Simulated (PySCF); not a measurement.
Gas-phase reaction: 2 CH3SiH + (CH3)2SiH2 → 3 CH3SiH2 + CH

Method: PySCF energies plus ideal-gas RRHO corrections (1 bar). † marks an energy on the PBE0/def2-TZVP geometry and frequencies; other levels use their own. Open shells (unrestricted): CH3SiH2 (multiplicity 2), CH (multiplicity 2, electronic degeneracy 4); the rest are closed-shell singlets. Spin-orbit splitting is ignored; it lowers the true energy and changes the entropy of CH. B3LYP is the form with VWN-RPA correlation. CH3SiH, CH3SiH2: computed as isolated molecules; such fragments, hydroxides, amides, oligomers or adducts are transient or little studied in the gas. The harmonic model lacks anharmonicity and excited electronic states, which grow with temperature; levels with a mode under 35 cm⁻¹ are left out. Internal rotation in CH3SiH, (CH3)2SiH2, CH3SiH2 is treated as a harmonic vibration of one conformer, which makes the entropy rough. Warning, spin contamination: CH (B3LYP/def2-TZVP†, BLYP/def2-TZVP†, M06-2X/def2-TZVP†, PBE/def2-TZVP†, PBE0/def2-SVP†, PBE0/def2-TZVP, ωB97X-V/def2-TZVP†).

```
level               ΔE electronic, kJ  ΔH°(298 K), kJ  ΔS°(298 K), J/K  ΔG°(1800 K), kJ
------------------  -----------------  --------------  ---------------  ---------------
B3LYP/def2-TZVP†                  691             661              167              355
BLYP/def2-TZVP†                   690             661              167              355
M06-2X/def2-TZVP†                 713             684              167              378
PBE/def2-TZVP†                    709             680              167              374
PBE0/def2-SVP†                    702             673              167              367
PBE0/def2-TZVP                    692             663              167              357
ωB97X-V/def2-TZVP†                714             685              167              379
```
ΔH° is lowest at BLYP/def2-TZVP† and highest at ωB97X-V/def2-TZVP†. No reference value is set beside these.
